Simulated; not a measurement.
Process, species as SMILES: FC(F)F -> F[C](F)F + H atom (the C-H bond at the site shown breaks; other sites are not compared here)
Geometries: B3LYP-D3(BJ)/def2-TZVP minima from the program.

Wanted: bond dissociation energy (electronic energy difference), in kcal/mol. Valence correlation only, unless marked. UHF or UKS for open shells. No spin-orbit coupling. No relativistic terms. CBS marks a two-point X^-3 extrapolation of the correlation energy; Hartree-Fock from the larger set. The bracket is a focal-point correction in the basis named.

```
level                                                                 program  bond dissociation energy (kcal/mol)
-------------------------------------------------------------  --------------  -----------------------------------
revPBE-D3(BJ)/def2-TZVPD                                      unnamed + dftd3                                  ___
B3LYP/def2-TZVPD                                                      unnamed                                109.8
CAM-B3LYP-D3(BJ)/def2-TZVPD                                   unnamed + dftd3                                  ___
LC-wPBE/def2-TZVPD                                                    unnamed                                  ___
CCSD/aug-cc-pVDZ                                                      unnamed                                110.6
CCSD/aug-cc-pVTZ                                                      unnamed                                112.7
RI-MP2/CBS(aug-cc-pVTZ,aug-cc-pVQZ)+[CCSD(T)-MP2]/aug-cc-pVTZ         unnamed                                114.4
```

**Question.** Fill in the missing entries.

**Answer.** 
- revPBE-D3(BJ)/def2-TZVPD, bond dissociation energy (kcal/mol): 105.4
- CAM-B3LYP-D3(BJ)/def2-TZVPD, bond dissociation energy (kcal/mol): 110.8
- LC-wPBE/def2-TZVPD, bond dissociation energy (kcal/mol): 107.5
